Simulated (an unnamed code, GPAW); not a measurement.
**butane-1,4-diamine between two Au chains: relaxation, then transmission at several levels**

How well does butane-1,4-diamine between two Au chains conduct once its atoms have relaxed, and how much do cheaper levels lose?

Main program and level: GPAW 26.7.0 and the unnamed code; unnamed-code plane waves; relaxation of the junction with the lead ends held, in the first sound run; inputs show where later runs differ.

### Step 1. Set-up

The cell holds 30 atoms: 12 Au, 2 N, 12 H and 4 C. Its edges and angles: a = 9.235 Å, b = 9.000 Å, c = 38.373 Å, α = 90.0°, β = 90.0°, γ = 90.0°. Regions: left lead, 6 atoms (6 Au); channel, 18 atoms (2 N, 12 H and 4 C); right lead, 6 atoms (6 Au). Vacuum lies along a and b. The structure is stacked along c, and the current runs across the ab planes.

### Step 2. Relaxing the atoms

Transmission follows bond lengths closely, so the atoms between the held lead ends are relaxed first, from a slightly shaken start that lets symmetry break.

The input, input.yaml:

```yaml
crystal:
  lattice:
    - [9.2346279566, 0.0, 0.0]
    - [0.0, 9.0, 0.0]
    - [0.0, 0.0, 38.3728066889]
  atoms:
    - { symbol: Au, position: [0.5, 0.5, 0.0338781578] }
    - { symbol: Au, position: [0.5, 0.5, 0.1016344734] }
    - { symbol: Au, position: [0.5, 0.5, 0.169390789] }
    - { symbol: Au, position: [0.5, 0.5, 0.2371471046] }
    - { symbol: Au, position: [0.5051154453, 0.5024776113, 0.3041451575] }
    - { symbol: Au, position: [0.4993112734, 0.4990442336, 0.3745066834] }
    - { symbol: "N", position: [0.4148487651, 0.5045870169, 0.4212689718] }
    - { symbol: H, position: [0.3552558512, 0.5904088906, 0.4234970684] }
    - { symbol: H, position: [0.3535321002, 0.409949039, 0.4236994744] }
    - { symbol: H, position: [0.5928328369, 0.6021485788, 0.4487324171] }
    - { symbol: H, position: [0.591410357, 0.4013408721, 0.4476407092] }
    - { symbol: C, position: [0.5167352615, 0.5010293362, 0.4493098029] }
    - { symbol: C, position: [0.4427185444, 0.4947403505, 0.4848242414] }
    - { symbol: H, position: [0.3770135014, 0.5963276219, 0.4864012256] }
    - { symbol: H, position: [0.3735288302, 0.4014130731, 0.4862066659] }
    - { symbol: H, position: [0.6229080122, 0.3983323545, 0.5127888092] }
    - { symbol: H, position: [0.6303110544, 0.5986394648, 0.5144446313] }
    - { symbol: C, position: [0.5523563104, 0.4962157961, 0.5147781818] }
    - { symbol: C, position: [0.4781568824, 0.5012497917, 0.5505825791] }
    - { symbol: H, position: [0.4072756115, 0.4049188608, 0.5526106587] }
    - { symbol: H, position: [0.4105778737, 0.5995357209, 0.5528773985] }
    - { symbol: H, position: [0.6487819642, 0.4071751484, 0.5772326603] }
    - { symbol: H, position: [0.6499508947, 0.5888133116, 0.5787981564] }
    - { symbol: "N", position: [0.582623487, 0.4957213423, 0.5775989117] }
    - { symbol: Au, position: [0.4972406226, 0.4926976366, 0.6276571861] }
    - { symbol: Au, position: [0.4965441969, 0.5012919438, 0.6940214442] }
    - { symbol: Au, position: [0.5, 0.5, 0.7628528954] }
    - { symbol: Au, position: [0.5, 0.5, 0.830609211] }
    - { symbol: Au, position: [0.5, 0.5, 0.8983655266] }
    - { symbol: Au, position: [0.5, 0.5, 0.9661218422] }
kpoints:
  mp_grid: { grid: [1, 1, 2] }
hamiltonian:
  xc: pbe
scf:
  occupations: { method: fermi_dirac, width: 0.1 }
relax:
  f_tol: 0.03
  max_steps: 80
  constraints: [{ sites: [0, 1, 2, 3, 26, 27, 28, 29] }]
```

The run is started by

```sh
$ dft run input.yaml --threads 4 --pin off --max-ram 8192MiB --backend cpu --events-out ev --progress --plain --runs-dir out
```

Numbers of over 12 decimals in the logs are rounded to 6 here.

The program printed:

```text
Engine: dft, aarch64-unknown-linux-gnu
Pseudopotentials: kind: paw
Pseudopotential: Au, paw, valence charge 19, recommended cutoff 420 eV (normal), Au.paw
Pseudopotential: N, paw, valence charge 5, recommended cutoff 420 eV (normal), N.paw
Pseudopotential: H, paw, valence charge 1, recommended cutoff 420 eV (normal), H.paw
Pseudopotential: C, paw, valence charge 4, recommended cutoff 420 eV (normal), C.paw
Functional definition: PBE
  parameter kappa = 0.804
  parameter beta = 0.066725
  exchange = pbe_x(kappa = kappa, mu = beta*pi^2/3)
  correlation = pbe_c(beta = beta)
Crystal: 30 atoms, lattice volume = 3189.227 Å³
Basis set: ecut = 420 eV, 62345 PW (Γ), exchange–correlation on 128×128×540 points (8 copies of the dense FFT grid, shifted against one another)
Bands: 163, of which v1, the nominal top of the filled ones, is band 133 counted from 1 (132 counted from 0)
Symmetry: 1 space group operations
Space group: P1 (ITA 1), of the structure as read, at distance tolerance 1.5e-4 Å
k-points: 2
Non-local potential: Au, projectors of the file, l = 0: 3, l = 1: 2, l = 2: 2, l = 3: 1
Non-local potential: N, projectors of the file, l = 0: 2, l = 1: 2, l = 2: 1
Non-local potential: H, projectors of the file, l = 0: 2, l = 1: 1
Non-local potential: C, projectors of the file, l = 0: 2, l = 1: 2, l = 2: 1
PAW form: soft (Blöchl's): semilocal exchange-correlation on the pseudo side does not see the compensation charge
PAW one-centre angular grid: Au, 590 points (default); XC on 64 Gauss nodes
PAW one-centre angular grid: N, 110 points (default); XC on 64 Gauss nodes
PAW one-centre angular grid: H, 110 points (default); XC on 64 Gauss nodes
PAW one-centre angular grid: C, 110 points (default); XC on 64 Gauss nodes
Initial density: superposition of atomic densities (neutral atoms: chi_scale 0, normalization atom), corrected by the library's trained network
Initial wavefunctions: pseudopotential atomic-orbital guess
Functional: x = pbe(κ = 0.804, μ = 0.219515), c = pbe(β = 0.066725)
SCF iter   1: F=—  HF=-159740.371704 eV  |F-HF|=—  |Δ(HF+E_count)|=         —  Δρ=5.02e-3  dr2=8.91e0  ethr=1.77e-3  ⟨swp⟩=7.5  Hψ=1456  notcnv=0  defer=13
preconditioner: auto → LDOS  [insulator: Δε(μ)=0.294 eV  Ē_g=7.284 eV  σ=0.100 eV  W_gap=0.62  n_scr=326 (ndim 8)  ℏωp=8.5 eV  f_vac=0.780  D(μ)=6.70/eV (n_scr^D=6)  ε∞_Penn≈2.4  β→1.0]
SCF iter   2: F=—  HF=-159739.618418 eV  |F-HF|=—  |Δ(HF+E_count)|=   7.53e-1  Δρ=4.96e-3  dr2=1.22e0  ethr=1.77e-3  ⟨swp⟩=3.0  Hψ=568  notcnv=0  defer=40
SCF iter   3: F=—  HF=-159739.522122 eV  |F-HF|=—  |Δ(HF+E_count)|=   9.63e-2  Δρ=2.87e-3  dr2=3.70e-1  ethr=4.59e-4  ⟨swp⟩=3.0  Hψ=658  notcnv=0  defer=37
SCF iter   4: F=—  HF=-159739.452722 eV  |F-HF|=—  |Δ(HF+E_count)|=   6.94e-2  Δρ=5.31e-4  dr2=1.83e-2  ethr=1.39e-4  ⟨swp⟩=2.0  Hψ=550  notcnv=0  defer=37
SCF iter   5: F=—  HF=-159739.457103 eV  |F-HF|=—  |Δ(HF+E_count)|=   4.38e-3  Δρ=3.16e-4  dr2=6.86e-3  ethr=6.88e-6  ⟨swp⟩=3.0  Hψ=574  notcnv=0  defer=35
SCF iter   6: F=—  HF=-159739.456955 eV  |F-HF|=—  |Δ(HF+E_count)|=   1.48e-4  Δρ=1.07e-4  dr2=1.05e-3  ethr=2.58e-6  ⟨swp⟩=2.0  Hψ=461  notcnv=0  defer=35
SCF iter   7: F=—  HF=-159739.457008 eV  |F-HF|=—  |Δ(HF+E_count)|=   5.35e-5  Δρ=5.53e-5  dr2=2.56e-4  ethr=3.95e-7  ⟨swp⟩=2.0  Hψ=425  notcnv=0  defer=35
SCF iter   8: F=—  HF=-159739.457027 eV  |F-HF|=—  |Δ(HF+E_count)|=   1.87e-5  Δρ=2.89e-5  dr2=6.16e-5  ethr=9.61e-8  ⟨swp⟩=2.0  Hψ=451  notcnv=0  defer=35
SCF iter   9: F=-159739.457040 eV  HF=-159739.457042 eV  |F-HF|=1.66e-6  |Δ(HF+E_count)|=   1.49e-5  Δρ=1.37e-5  dr2=1.41e-5  ethr=8.46e-9  ⟨swp⟩=5.0  Hψ=1060  notcnv=0
SCF 1 converged in 9 iterations: F = -159739.457040 eV  dr2 = 1.41e-5
  greatest PAW one-centre occupation: 1.000 electrons in one spin orbital (limit 2), on the Au atom at site 24 (counted from 0), in its partial waves of l = 0
relax step   1: F+E_penalty+E_count = -159739.45704036 eV  Δ(F+E_penalty+E_count) = +0.000e0 eV  max|allowed force component| = 3.897e0 eV/Å  Δτ_max = 0.0000 Å  (9 SCF iters, dr2 threshold 2.25e-5 eV, accepted)
Initial density: handed on by an earlier stage of this run
Initial wavefunctions: those handed on with the density
iter 1 solved again at ethr=1.39e-4 eV; its pass at ethr=3.10e-3 eV (dr2=3.71e-1 eV) is discarded
SCF iter   1: F=—  HF=-159740.352817 eV  |F-HF|=—  |Δ(HF+E_count)|=         —  Δρ=3.74e-3  dr2=4.91e-1  ethr=1.39e-4  ⟨swp⟩=2.0  Hψ=1113  notcnv=0  defer=35
eigensolver tolerance schedule calibrated: the retry pair's looser diagonalisation under-reported the residual by θ = 0.24 (0.18/decade); ethr = c·dr2/N_el runs at the constant in force after the calibration composes with the one it found (an armed cap, an earlier calibration), c = 3.0e-2
preconditioner: auto → LDOS  [metal: Δε(μ)=0.173 eV  Ē_g=6.916 eV  σ=0.100 eV  W_gap=0.35  n_scr=326 (ndim 8)  ℏωp=8.5 eV  f_vac=0.782  D(μ)=13.39/eV (n_scr^D=38)  β→1.0]
SCF iter   2: F=—  HF=-159740.325104 eV  |F-HF|=—  |Δ(HF+E_count)|=   2.77e-2  Δρ=2.16e-3  dr2=2.03e-1  ethr=5.61e-5  ⟨swp⟩=3.0  Hψ=767  notcnv=0  defer=35
SCF iter   3: F=—  HF=-159740.274610 eV  |F-HF|=—  |Δ(HF+E_count)|=   5.05e-2  Δρ=6.45e-4  dr2=2.74e-2  ethr=2.32e-5  ⟨swp⟩=3.0  Hψ=724  notcnv=0  defer=35
SCF iter   4: F=—  HF=-159740.269623 eV  |F-HF|=—  |Δ(HF+E_count)|=   4.99e-3  Δρ=1.70e-4  dr2=2.23e-3  ethr=3.13e-6  ⟨swp⟩=3.0  Hψ=552  notcnv=0  defer=35
SCF iter   5: F=—  HF=-159740.269695 eV  |F-HF|=—  |Δ(HF+E_count)|=   7.19e-5  Δρ=6.23e-5  dr2=4.13e-4  ethr=2.55e-7  ⟨swp⟩=3.0  Hψ=561  notcnv=0  defer=35
SCF iter   6: F=—  HF=-159740.269758 eV  |F-HF|=—  |Δ(HF+E_count)|=   6.35e-5  Δρ=3.59e-5  dr2=1.24e-4  ethr=4.72e-8  ⟨swp⟩=2.0  Hψ=494  notcnv=0  defer=35
SCF iter   7: F=-159740.269752 eV  HF=-159740.269767 eV  |F-HF|=1.57e-5  |Δ(HF+E_count)|=   9.05e-6  Δρ=1.80e-5  dr2=3.17e-5  ethr=1.14e-8  ⟨swp⟩=3.0  Hψ=1058  notcnv=0
SCF 2 converged in 7 iterations: F = -159740.269752 eV  dr2 = 3.17e-5
relax step   2: F+E_penalty+E_count = -159740.26975151 eV  Δ(F+E_penalty+E_count) = -8.127e-1 eV  max|allowed force component| = 1.507e0 eV/Å  Δτ_max = 0.1946 Å  (7 SCF iters, dr2 threshold 1.00e-4 eV, accepted)
iter 1 solved again at ethr=1.86e-4 eV; its pass at ethr=3.10e-3 eV (dr2=4.95e-1 eV) is discarded
SCF iter   1: F=—  HF=-159740.725062 eV  |F-HF|=—  |Δ(HF+E_count)|=         —  Δρ=5.33e-3  dr2=4.93e-1  ethr=1.86e-4  ⟨swp⟩=1.0  Hψ=1353  notcnv=0  defer=35
preconditioner: auto → LDOS  [metal: Δε(μ)=0.227 eV  Ē_g=6.936 eV  σ=0.100 eV  W_gap=0.46  n_scr=326 (ndim 8)  ℏωp=8.5 eV  f_vac=0.782  D(μ)=11.98/eV (n_scr^D=30)  β→1.0]
[...]
relax step   9: F+E_penalty+E_count = -159741.21285080 eV  Δ(F+E_penalty+E_count) = -8.305e-3 eV  max|allowed force component| = 1.352e-1 eV/Å  Δτ_max = 0.1159 Å  (6 SCF iters, dr2 threshold 1.42e-5 eV, accepted)
relax step  10: F+E_penalty+E_count = -159741.21651776 eV  Δ(F+E_penalty+E_count) = -3.667e-3 eV  max|allowed force component| = 7.591e-2 eV/Å  Δτ_max = 0.0763 Å  (5 SCF iters, dr2 threshold 1.49e-5 eV, accepted)
relax step  11: F+E_penalty+E_count = -159741.21789201 eV  Δ(F+E_penalty+E_count) = -1.374e-3 eV  max|allowed force component| = 2.927e-2 eV/Å  Δτ_max = 0.0552 Å  (6 SCF iters, dr2 threshold 1.82e-6 eV, accepted)
relax step  12: F+E_penalty+E_count = -159741.21789222 eV  Δ(F+E_penalty+E_count) = -2.112e-7 eV  max|allowed force component| = 2.929e-2 eV/Å  Δτ_max = 0.0000 Å  (3 SCF iters, accepted)
relax step  13: F+E_penalty+E_count = -159741.21850088 eV  Δ(F+E_penalty+E_count) = -6.087e-4 eV  max|allowed force component| = 3.328e-2 eV/Å  Δτ_max = 0.0895 Å  (8 SCF iters, accepted)
relax step  14: F+E_penalty+E_count = -159741.21915958 eV  Δ(F+E_penalty+E_count) = -6.587e-4 eV  max|allowed force component| = 2.626e-2 eV/Å  Δτ_max = 0.0550 Å  (6 SCF iters, dr2 threshold 1.11e-6 eV, accepted)
relax step  15: F+E_penalty+E_count = -159741.21915985 eV  Δ(F+E_penalty+E_count) = -2.711e-7 eV  max|allowed force component| = 2.629e-2 eV/Å  Δτ_max = 0.0000 Å  (3 SCF iters, accepted)
relax step  16: F+E_penalty+E_count = -159741.21954807 eV  Δ(F+E_penalty+E_count) = -3.882e-4 eV  max|allowed force component| = 2.190e-2 eV/Å  Δτ_max = 0.0460 Å  (7 SCF iters, accepted)
SCF iter   1: F=—  HF=-159741.224183 eV  |F-HF|=—  |Δ(HF+E_count)|=         —  Δρ=1.00e-3  dr2=1.96e-2  ethr=7.96e-5  ⟨swp⟩=4.5  Hψ=729  notcnv=0  defer=37
preconditioner: auto → LDOS  [insulator: Δε(μ)=0.279 eV  Ē_g=6.879 eV  σ=0.100 eV  W_gap=0.56  n_scr=326 (ndim 8)  ℏωp=8.5 eV  f_vac=0.780  D(μ)=10.16/eV (n_scr^D=24)  ε∞_Penn≈2.5  β→1.0]
SCF iter   2: F=—  HF=-159741.225542 eV  |F-HF|=—  |Δ(HF+E_count)|=   1.36e-3  Δρ=5.57e-4  dr2=2.08e-2  ethr=7.36e-6  ⟨swp⟩=2.0  Hψ=620  notcnv=0  defer=37
SCF iter   3: F=—  HF=-159741.220032 eV  |F-HF|=—  |Δ(HF+E_count)|=   5.51e-3  Δρ=1.73e-4  dr2=2.65e-3  ethr=7.36e-6  ⟨swp⟩=2.0  Hψ=517  notcnv=0  defer=37
SCF iter   4: F=—  HF=-159741.219403 eV  |F-HF|=—  |Δ(HF+E_count)|=   6.29e-4  Δρ=3.57e-5  dr2=6.42e-5  ethr=9.98e-7  ⟨swp⟩=2.0  Hψ=521  notcnv=0  defer=37
SCF iter   5: F=—  HF=-159741.219929 eV  |F-HF|=—  |Δ(HF+E_count)|=   5.26e-4  Δρ=6.97e-6  dr2=1.42e-6  ethr=2.41e-8  ⟨swp⟩=2.0  Hψ=527  notcnv=0  defer=37
SCF iter   6: F=—  HF=-159741.219930 eV  |F-HF|=—  |Δ(HF+E_count)|=   6.90e-7  Δρ=2.21e-6  dr2=1.94e-7  ethr=5.35e-10  ⟨swp⟩=3.0  Hψ=542  notcnv=0  defer=37
SCF iter   7: F=-159741.219930 eV  HF=-159741.219930 eV  |F-HF|=1.05e-8  |Δ(HF+E_count)|=   1.20e-7  Δρ=7.97e-7  dr2=2.96e-8  ethr=3.76e-11  ⟨swp⟩=5.0  Hψ=1048  notcnv=0
SCF 17 converged in 7 iterations: F = -159741.219930 eV  dr2 = 2.96e-8
relax step  17: F+E_penalty+E_count = -159741.21992993 eV  Δ(F+E_penalty+E_count) = -3.819e-4 eV  max|allowed force component| = 1.286e-2 eV/Å  Δτ_max = 0.0624 Å  (7 SCF iters, accepted)
SCF converged after 7 iterations
Free energy (F): -159741.219930 eV
Harris-Foulkes:  -159741.219930 eV  (|F-HF|=1.05e-8)
Internal energy: -159740.859425 eV  (E = F + TS)
E sigma→0 (E₀):  -159741.039677 eV
Entropy (-TS):   -0.360505 eV (-12.017 meV/atom)
Fermi energy:    -3.398776 eV
--- Per-component energies (eV) ---
  E_band       = -7920.466004
  E_kinetic    = 8061.017294
  E_local      = -83885.743510  (includes V_loc(G=0)·N_el)
  E_nonlocal   = 1116.872202
  E_hartree    = 37512.619809
  E_xc         = -3133.049610
  E_vxc        = -3797.023663  (∫ρ·V_xc dr)
  E_paw        = -117153.155189  (= ΣΔE_a)
  E_vpaw       = -4440.829695  (= ΣTr[D̂ρ^β])
  E_aug_tail   = 0.001148  (compensation charges beyond the density's cutoff)
  E_ewald      = -2259.421568
  E_smearing   = -0.360505  (= −TS)
  E_closure    = 0.000000  (closes the sum)
  Σ components = -159741.219930   (vs F -159741.219930, Δ=0.00e0)
--- Forces (eV/Å), atoms counted from 1 ---
  atom   1  Au    -0.00144520    -0.00158261     0.04225342
  atom   2  Au     0.01447305    -0.00011301    -0.11498745
  atom   3  Au     0.08040414     0.00805868     0.26064783
  atom   4  Au    -0.09558712    -0.00441869     0.08454898
  atom   5  Au     0.00511722     0.00098115    -0.00515055
  atom   6  Au    -0.00876667    -0.00448125     0.00845996
  atom   7  N     -0.00091125    -0.00623661     0.01061516
  atom   8  H      0.00255117     0.00085689    -0.00574862
  atom   9  H      0.00332987     0.00794977    -0.00638114
  atom  10  H     -0.00147515     0.00185847     0.00407322
  atom  11  H      0.00102406    -0.00609510    -0.00080673
  atom  12  C      0.00064422     0.00474295     0.00601810
  atom  13  C      0.00490251     0.00012428     0.00318924
  atom  14  H      0.00201592    -0.00081001     0.00059910
  atom  15  H     -0.00051128     0.00052093     0.00127450
  atom  16  H      0.00115596    -0.00366731    -0.00144984
  atom  17  H     -0.00262265     0.00052874     0.00003094
  atom  18  C     -0.00373952     0.00383111    -0.00109257
  atom  19  C      0.00393673    -0.00069897     0.00056079
  atom  20  H     -0.00224770    -0.00558721     0.00231507
  atom  21  H     -0.00213779     0.00532916    -0.00401416
  atom  22  H      0.00123480     0.00336266     0.00490128
  atom  23  H     -0.00202458     0.00074974     0.00617744
  atom  24  N     -0.00407127    -0.00692400    -0.01259191
  atom  25  Au    -0.00091744     0.00193478    -0.01285991
  atom  26  Au     0.01040458    -0.00381503     0.01108141
  atom  27  Au     0.08683848    -0.01347050    -0.09319667
  atom  28  Au    -0.07888810     0.01810210    -0.26155291
  atom  29  Au    -0.01381561     0.00108676     0.11537305
  atom  30  Au     0.00114095    -0.00197554    -0.04230705
  max |Σ_I F_I| component: 1.42e-4 eV/Å
--- Relaxed structure (17 steps of the walk, 17 accepted, 0 SCFs on fresh bases) ---
  F+E_penalty+E_count = -159741.21992993 eV   max|allowed force component| = 1.286e-2 eV/Å
  atoms:
    - { symbol: Au, position: [0.5, 0.500000, 0.0338781578] }
    - { symbol: Au, position: [0.5, 0.500000, 0.1016344734] }
    - { symbol: Au, position: [0.5, 0.500000, 0.169390789] }
    - { symbol: Au, position: [0.5, 0.500000, 0.237147] }
    - { symbol: Au, position: [0.613949, 0.509896, 0.300184] }
    - { symbol: Au, position: [0.524099, 0.507773, 0.363075] }
    - { symbol: N, position: [0.439989, 0.507195, 0.417662] }
    - { symbol: H, position: [0.373428, 0.598135, 0.418096] }
    - { symbol: H, position: [0.373490, 0.416184, 0.418059] }
    - { symbol: H, position: [0.606456, 0.604115, 0.446965] }
    - { symbol: H, position: [0.604294, 0.408253, 0.447287] }
    - { symbol: C, position: [0.534884, 0.507052, 0.449022] }
    - { symbol: C, position: [0.451958, 0.509038, 0.483872] }
    - { symbol: H, position: [0.382678, 0.608788, 0.484805] }
    - { symbol: H, position: [0.378271, 0.412682, 0.484813] }
    - { symbol: H, position: [0.619133, 0.405849, 0.515430] }
    - { symbol: H, position: [0.626091, 0.601837, 0.515086] }
    - { symbol: C, position: [0.551147, 0.506532, 0.516190] }
    - { symbol: C, position: [0.468181, 0.510714, 0.551025] }
    - { symbol: H, position: [0.393083, 0.416442, 0.552885] }
    - { symbol: H, position: [0.402464, 0.612083, 0.552908] }
    - { symbol: H, position: [0.623828, 0.410951, 0.582191] }
    - { symbol: H, position: [0.634467, 0.592566, 0.581900] }
    - { symbol: N, position: [0.562748, 0.505868, 0.582432] }
    - { symbol: Au, position: [0.478477, 0.512892, 0.637006] }
    - { symbol: Au, position: [0.387844, 0.524315, 0.699787] }
    - { symbol: Au, position: [0.5, 0.500000, 0.7628528954] }
    - { symbol: Au, position: [0.5, 0.500000, 0.830609211] }
    - { symbol: Au, position: [0.5, 0.500000, 0.8983655266] }
    - { symbol: Au, position: [0.5, 0.500000, 0.9661218422] }
```

Elapsed: 7.3 min, on 4 threads of Arm Neoverse N1, shared host; peak memory 4.7 GiB.

Relaxation path:

| step | energy less that of the first step (eV) | largest force component (eV/Å) |
| --- | --- | --- |
| 1 | 0.0000 | 3.8971 |
| 2 | -0.8127 | 1.5068 |
| 3 | -1.1565 | 0.5624 |
| 4 | -1.4259 | 0.4404 |
| 5 | -1.5937 | 0.2559 |
| 6 | -1.6871 | 0.2023 |
| 7 | -1.7308 | 0.1633 |
| 8 | -1.7475 | 0.1476 |
| 9 | -1.7558 | 0.1352 |
| 10 | -1.7595 | 0.0759 |
| 11 | -1.7609 | 0.0293 |
| 12 | -1.7609 | 0.0293 |
| 13 | -1.7615 | 0.0333 |
| 14 | -1.7621 | 0.0263 |
| 15 | -1.7621 | 0.0263 |
| 16 | -1.7625 | 0.0219 |
| 17 | -1.7629 | 0.0129 |

The atoms that moved most (Å):

| atom | dx | dy | dz | length |
| --- | --- | --- | --- | --- |
| Au26 | -1.004 | 0.207 | 0.221 | 1.049 |
| Au5 | 1.005 | 0.067 | -0.152 | 1.019 |
| Au6 | 0.229 | 0.079 | -0.439 | 0.501 |
| Au25 | -0.173 | 0.182 | 0.359 | 0.438 |
| H22 | -0.230 | 0.034 | 0.190 | 0.301 |
| H9 | 0.184 | 0.056 | -0.216 | 0.290 |
| N24 | -0.184 | 0.091 | 0.185 | 0.276 |
| H8 | 0.168 | 0.070 | -0.207 | 0.276 |

This step gave:

* free energy: -159741.2199 eV
* smearing term TS: 0.3605 eV
* symmetry operations: 1

The relaxation lowered the energy of the cell by 1.76 eV.

[end of part 1 of 4]

[Logs are printed without paths, hosts, clocks, repeated set-up lines and the standing remarks that a program may print on its own settings, such as how far it seeks lower states.]

[Hosts, paths, dates, database ids (printed as entryN), source tags and the programs' standing remarks are cut or masked in the printed files.]
